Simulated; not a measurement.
The gradient vanishes at this geometry of C2H8Si2 (charge +1), reached from a start meant as [1,3-disilacyclobutane]+ (point group C2v).

```xyz
12

C      0.2839     0.3935     1.4028
Si     1.2552    -0.2110    -0.0683
C     -0.2770    -0.3843    -1.3683
Si    -1.2094     0.2748     0.2942
H      0.5306     1.4049     1.7246
H      0.2742    -0.2893     2.2520
H      2.0947     0.7997    -0.7468
H      1.7306    -1.6093     0.0023
H     -0.2641     0.3081    -2.2083
H     -0.5224    -1.3994    -1.6760
H     -1.7656     1.5606    -0.1789
H     -2.1308    -0.8482     0.5703
```
Charge +1, spin multiplicity 2.

### Question
Minimum or saddle, according to PBE0/def2-TZVP, unrestricted?

### Answer
Minimum. Vibrational wavenumbers (cm⁻¹): 81, 232, 378, 393, 457, 468 (the lowest ones). At this point <S²> = 0.76.
